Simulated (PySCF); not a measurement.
Gas-phase reaction: 2 GeI4 + 2 GeF3 = 4 GeI2 + 3 F2

Energies from PySCF, thermal terms from the rigid-rotor harmonic-oscillator model, ideal gas at 1 bar. † marks an energy on the PBE0/def2-TZVP geometry and frequencies. MP2 freezes the core. Open shells (unrestricted): GeF3 (multiplicity 2); the rest are closed-shell singlets. B3LYP is the form with VWN-RPA correlation. I: scalar-relativistic def2 core potential, no spin-orbit coupling. Ge: all electrons, no relativistic terms. GeF3: computed as isolated molecules; such fragments, hydroxides, amides, oligomers or adducts are transient or little studied in the gas. MP2 isn't extrapolated to the basis-set limit; its ΔH°(298 K) is 1978.0 kJ in def2-SVP and 2061.5 kJ in def2-TZVPP. The harmonic model lacks anharmonicity and excited electronic states, which grow with temperature; levels with a mode under 35 cm⁻¹ are left out. Soft modes under 120 cm⁻¹ make the harmonic entropy rough for GeI4, GeI2.

ΔH° and ΔS° at 298 K: B3LYP/def2-TZVP† 1723 kJ, 483 J/K; HF/def2-TZVP† 2050 kJ, 483 J/K; MP2/def2-SVP† 1978 kJ, 483 J/K; PBE/def2-TZVP† 1687 kJ, 483 J/K; PBE0/def2-QZVP† 1836 kJ, 483 J/K.

**Question.** With the heat capacities included, give log10 K (1 bar) at 500, 600, 800, 1000, 1400 K from B3LYP/def2-TZVP†, HF/def2-TZVP†, MP2/def2-SVP†, PBE/def2-TZVP†, PBE0/def2-QZVP†.

**Answer.** 
```
T (K)  B3LYP/def2-TZVP†  HF/def2-TZVP†  MP2/def2-SVP†  PBE/def2-TZVP†  PBE0/def2-QZVP†
-----  ----------------  -------------  -------------  --------------  ---------------
500              -154.9         -189.1         -181.5          -151.1           -166.7
600              -125.0         -153.5         -147.2          -121.9           -134.9
800               -87.8         -109.2         -104.5           -85.5            -95.2
1000              -65.6          -82.7          -78.9           -63.7            -71.5
1400              -40.3          -52.5          -49.8           -39.0            -44.5
```
